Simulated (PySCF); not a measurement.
Gas-phase reaction: Ga(OH)3 + 2 Ga2O + H2 ⇌ 5 GaOH

Computed with PySCF (xtb for GFN2) and rigid-rotor harmonic-oscillator thermochemistry at 1 bar. † marks an energy on the PBE0/def2-TZVP geometry and frequencies; other levels use their own. CCSD(T) freezes the core. All species are closed-shell singlets. Ga: all electrons, no relativistic terms. Ga(OH)3, GaOH: computed as isolated molecules; such fragments, hydroxides, amides, oligomers or adducts are transient or little studied in the gas. CCSD(T) isn't extrapolated to the basis-set limit. Warning, point group unlike the PBE0 one: GaOH (GFN2-xTB).

```csv
level,"ΔH°(298 K), kJ"
CCSD(T)/def2-SVP†,[?]
CCSD(T)/def2-TZVPP†,[?]
GFN2-xTB,-126
PBE0/def2-QZVP†,147
LDA/def2-TZVP†,182
```

**Question.** Complete the blanks.

**Answer.** 
- CCSD(T)/def2-SVP†, ΔH°(298 K), kJ: 218
- CCSD(T)/def2-TZVPP†, ΔH°(298 K), kJ: 196
